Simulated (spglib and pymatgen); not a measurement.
Space group P-1 (No. 2); a = 5.606 Å, b = 5.628 Å, c = 5.715 Å, α = 60.58°, β = 60.68°, γ = 60.80°

```csv
atom,site,symmetry,x,y,z
Ca,2i,1,0.2541,0.7292,0.2486
Mo,1f,-1,0.5000,0.0000,0.5000
W,1c,-1,0.0000,0.5000,0.0000
O,2i,1,0.7123,0.3057,0.1655
O,2i,1,0.2065,0.3426,0.6745
O,2i,1,0.2470,0.1486,0.2352
```

Problem. List all atoms of the conventional cell.

Solution. 10 atoms, in fractional coordinates:

```
atom       x       y       z
----  ------  ------  ------
Ca    0.2541  0.7292  0.2486
Ca    0.7459  0.2708  0.7514
Mo    0.5000  0.0000  0.5000
W     0.0000  0.5000  0.0000
O     0.2877  0.6943  0.8345
O     0.7123  0.3057  0.1655
O     0.2065  0.3426  0.6745
O     0.7935  0.6574  0.3255
O     0.2470  0.1486  0.2352
O     0.7530  0.8514  0.7648
```

The structure is the DFT-relaxed one (GGA, GGA+U or r2SCAN) of Materials Project entry mp-1047241. Worked out with spglib and pymatgen to 0.01 Å.
